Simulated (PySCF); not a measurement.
Gas-phase reaction: 2 SiCl2 + 4 SiH3Cl = 6 SiH2Cl + Cl2

Method: PySCF energies (xtb for GFN2) plus ideal-gas RRHO corrections (1 bar). † marks an energy on the PBE0/def2-TZVP geometry and frequencies; other levels use their own. Open shells (unrestricted): SiH2Cl (multiplicity 2); the rest are closed-shell singlets. GFN2 has no spin-polarisation term. SiH2Cl: computed as isolated molecules; such fragments, hydroxides, amides, oligomers or adducts are transient or little studied in the gas.

BLYP/def2-TZVP† gives ΔH°(298 K) = 981 kJ.

Question: What do GFN2-xTB, M06-2X/def2-TZVP†, PBE/def2-TZVP† give?

Answer: GFN2-xTB: 1043 kJ; M06-2X/def2-TZVP†: 1016 kJ; PBE/def2-TZVP†: 963 kJ. For scale, ΔH°(298 K) is 981 kJ at this level, 1089 kJ at ωB97M-V/def2-TZVP†, and runs from 830 to 1089 kJ over the 20 levels computed.
